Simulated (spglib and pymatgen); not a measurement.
Simulated powder pattern, Cu Kα, λ = 1.54184 Å (kinematic, ideal powder, no thermal factors, no anomalous dispersion; the 14 strongest lines at most, above 1 %, up to 2θ = 90°):

| 2θ (°) | I/Imax (%) |
|---|---|
| 29.03 | 11 |
| 32.64 | 19 |
| 38.38 | 64 |
| 38.97 | 44 |
| 40.08 | 58 |
| 41.77 | 100 |
| 43.12 | 79 |
| 46.37 | 31 |
| 46.60 | 62 |
| 60.40 | 25 |
| 73.70 | 30 |
| 77.06 | 26 |
| 79.40 | 11 |
| 83.72 | 18 |

Q: Pick the candidate that matches the pattern.
A) V2AsC, P6₃/mmc (No. 194), a = b = 3.1143 Å, c = 11.2516 Å, α = β = 90.00°, γ = 120.00°
B) V3GeC, Cmcm (No. 63), a = 3.0652 Å, b = 9.9385 Å, c = 7.8319 Å, α = β = γ = 90.00°
C) V2GeC, P6₃/mmc (No. 194), a = b = 3.0053 Å, c = 12.0236 Å, α = β = 90.00°, γ = 120.00°

A: B, V3GeC, Cmcm (No. 63), a = 3.0652 Å, b = 9.9385 Å, c = 7.8319 Å, α = β = γ = 90.00°

Other candidates: V2GeC, DFT-relaxed, Materials Project mp-9957; V2AsC, DFT-relaxed, Materials Project mp-10046.

The structure is the DFT-relaxed one (GGA, GGA+U or r2SCAN) of Materials Project entry mp-1079313. Analysis: spglib and pymatgen, 0.01 Å.
